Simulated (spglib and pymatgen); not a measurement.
Simulated powder pattern, Cu Kα1, λ = 1.54056 Å (kinematic, ideal powder, no thermal factors, no anomalous dispersion; the 14 strongest lines at most, above 1 %, up to 2θ = 90°):

| 2θ (°) | I/Imax (%) |
|---|---|
| 18.82 | 16 |
| 23.11 | 100 |
| 26.74 | 21 |
| 29.97 | 17 |
| 32.91 | 22 |
| 35.63 | 33 |
| 40.59 | 97 |
| 47.22 | 10 |
| 49.28 | 9.8 |
| 56.94 | 20 |
| 58.75 | 13 |
| 60.53 | 35 |
| 73.85 | 18 |
| 84.78 | 10 |

Q: Pick the candidate that matches the pattern.
(A) Sr4Al6SO16, I-43m (No. 217), a = b = c = 9.4214 Å, α = β = γ = 90.00°
(B) Sr4Al6WO16, I-43m (No. 217), a = b = c = 9.5125 Å, α = β = γ = 90.00°
(C) Sr10Al4Si6O, Immm (No. 71), a = 4.8368 Å, b = 13.3585 Å, c = 18.4983 Å, α = β = γ = 90.00°
(D) Sr2Al2SiO7, P2₁ (No. 4), a = 5.3279 Å, b = 7.9126 Å, c = 7.9272 Å, α = γ = 90.00°, β = 90.07°

A: A, Sr4Al6SO16, I-43m (No. 217), a = b = c = 9.4214 Å, α = β = γ = 90.00°

Other candidates: Sr10Al4Si6O, DFT-relaxed, Materials Project mp-556496; Sr2Al2SiO7, DFT-relaxed, Materials Project mp-1218879; Sr4Al6WO16, DFT-relaxed, Materials Project mp-19259.

Coordinates from mp-14161 of the Materials Project (computed, not measured). Worked out with spglib and pymatgen to 0.01 Å.
